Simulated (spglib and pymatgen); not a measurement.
NdHg2: hexagonal, a = 4.9918 Å, b = 4.9918 Å, c = 3.5213 Å, α = 90.00°, β = 90.00°, γ = 120.00°.

Q: Compute d for (-1 3 -2) and (302) and their interplanar angle.

A: d(-1 3 -2) = 1.198 Å, d(302) = 1.115 Å, angle between normals 108.9°; both lie in the zone [6 -4 -9].

Q: Compute d for (1 -1 3) and (301) and their interplanar angle.

A: d(1 -1 3) = 1.133 Å, d(301) = 1.334 Å, angle between normals 60.9°; both lie in the zone [-1 8 3].

Q: Compute d for (3 2 -2) and (3 -1 0) and their interplanar angle.

A: d(3 2 -2) = 0.864 Å, d(3 -1 0) = 1.634 Å, angle between normals 50.0°; both lie in the zone [-2 -6 -9].

Structure: Materials Project mp-11468, relaxed with DFT. Worked out with spglib and pymatgen to 0.01 Å.
